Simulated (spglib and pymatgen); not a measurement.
```
Y(CuGe)2
1.0
   -2.01536     2.01536     5.13722
    2.01536    -2.01536     5.13722
    2.01536     2.01536    -5.13722
Y Cu Ge
1 2 2
Direct
  0.00000   0.00000   0.00000
  0.75000   0.25000   0.50000
  0.25000   0.75000   0.50000
  0.61934   0.61934   0.00000
  0.38066   0.38066   0.00000
```

Problem. Give the reciprocal lattice vectors (with 2π) and the volume of the Brillouin zone.

Solution. rows in 1/Å:
```
0.0000  1.5588  0.6115
1.5588  0.0000  0.6115
1.5588  1.5588  0.0000
```

Zone volume 2.972 Å⁻³.

Problem. How many irreducible k-points remain of a Γ-centred 16×16×16 mesh, with time reversal?

Solution. 349 of 4096.

Coordinates from mp-4520 of the Materials Project (computed, not measured). By spglib and pymatgen, symprec 0.01 Å.
